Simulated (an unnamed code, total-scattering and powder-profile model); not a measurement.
# V₅Ge: reading the sample from its peak shapes and positions

Space group R-3m (no. 166), a = 4.7801 Å, c = 12.6423 Å.

```csv
site,atom,x,y,z
3b,Ge,2/3,1/3,5/6
9e,V,1/2,1/2,0
6c,V,0,0,0.8745
```

A made-up structure: cell and coordinates come from a PBE relaxation of a made-up starting structure.

Simulated profile: kinematic lines, pseudo-Voigt shape with a Gaussian part from the instrument and a Lorentzian part 0.9λ/(D cos θ) + 4ε tan θ from the sample; no absorption or asymmetry.

Set-up: X-rays of λ = 0.4592 Å; 2° to 17° in steps of 0.005°; instrument width H² = U tan²θ + V tan θ + W with U = 0.00276, V = -0.000118, W = 0.000296 deg²; strongest peak 10000 counts, Poisson noise, background 5 % of it at low angle.

Reference scan (large, strain-free, randomly oriented crystallites), peaks as picked:

```tsv
2θ (°)	height	FWHM (°)
6.691	20.7	0.019
7.602	2.9	0.020
10.488	12.2	0.020
11.025	31.0	0.019
12.216	54.8	0.019
12.512	22.8	0.019
12.681	100.0	0.019
12.908	23.8	0.020
13.406	54.9	0.019
15.240	11.9	0.019
15.944	2.0	0.021
16.706	1.1	0.019
```

Second sample, same set-up:

```csv
2θ (°),height,FWHM (°)
6.842,21.1,0.019
7.753,2.8,0.020
10.638,12.6,0.019
11.175,31.1,0.019
12.366,54.5,0.019
12.661,22.9,0.020
12.831,100.0,0.019
13.058,24.8,0.019
13.556,55.2,0.019
15.389,11.7,0.019
16.094,2.1,0.020
16.857,0.8,0.019
```

Picked widths are read at half the prominence, so those of peaks with close neighbours or at the end of the range are artefacts.

**Question.** What is different about the second sample, and by how much?

Widths and heights agree; positions don't:

| hkl | 2θ ref (°) | shift (°) | shift / cos θ |
| --- | --- | --- | --- |
| 101 | 6.691 | 0.150 | 0.150 |
| 012 | 7.602 | 0.150 | 0.151 |
| 104 | 10.488 | 0.150 | 0.151 |
| 110 | 11.025 | 0.150 | 0.151 |
| 015 | 12.216 | 0.150 | 0.151 |
| 006 | 12.512 | 0.150 | 0.151 |
| 113 | 12.681 | 0.150 | 0.151 |
| 021 | 12.908 | 0.150 | 0.151 |
| 202 | 13.406 | 0.150 | 0.151 |
| 024 | 15.240 | 0.150 | 0.151 |

A zero error is the same at all angles, a displaced sample goes as −2s cos θ/R and a changed cell grows as tan θ. Over this short range cos θ hardly changes, so a zero error and a displacement look alike.

The simulation used zero shift +0.15°.

Cost of the run (unnamed code, cell relaxation, PBE, spin-polarised, V5Ge, 6 atoms, k-mesh 7×7×7, cutoff 420 eV): 3.5 min of wall time on 4 threads of Arm Neoverse V1, shared host.

[Logs are printed without paths, hosts, clocks, repeated set-up lines and the standing remarks that a program may print on its own settings, such as how far it seeks lower states.]

[A formula made up here can match a known compound.]
